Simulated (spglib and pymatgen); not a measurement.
Space group I4/mmm (No. 139); a = 4.395 Å, b = 4.395 Å, c = 10.016 Å, α = 90.00°, β = 90.00°, γ = 90.00°

```
atom  site  symmetry       x       y       z
----  ----  --------  ------  ------  ------
Ce      2a     4/mmm  0.0000  0.0000  0.0000
Ge      4e       4mm  0.0000  0.0000  0.3758
Pt      4d      -4m2  0.0000  0.5000  0.2500
```

Compute the powder pattern for Cu Kα radiation (λ = 1.54184 Å).

Simulated powder pattern, Cu Kα, λ = 1.54184 Å (kinematic, ideal powder, no thermal factors, no anomalous dispersion; the 30 strongest lines at most, above 1 %, up to 2θ = 90°):

| 2θ (°) | I/Imax (%) | hkl |
|---|---|---|
| 17.71 | 27 | (002) |
| 28.72 | 2.8 | (110) |
| 33.71 | 21 | (103) |
| 33.95 | 100 | (112) |
| 35.86 | 11 | (004) |
| 41.07 | 49 | (200) |
| 45.05 | 11 | (202) |
| 46.58 | 25 | (114) |
| 50.04 | 7.1 | (105) |
| 54.14 | 11 | (213) |
| 55.01 | 1.6 | (006) |
| 55.64 | 13 | (204) |
| 59.48 | 17 | (220) |
| 62.59 | 4.1 | (222) |
| 63.23 | 17 | (116) |
| 66.66 | 6.0 | (215) |
| 70.14 | 2.5 | (303) |
| 70.28 | 25 | (312) |
| 70.89 | 3.0 | (206) |
| 71.44 | 6.2 | (224) |
| 76.01 | 4.1 | (008) |
| 78.74 | 11 | (314) |
| 81.37 | 1.7 | (305) |
| 84.63 | 3.0 | (323) |
| 85.34 | 1.9 | (226) |
| 89.10 | 5.7 | (400) |

The structure is the DFT-relaxed one (GGA, GGA+U or r2SCAN) of Materials Project entry mp-20110. Worked out with spglib and pymatgen to 0.01 Å.
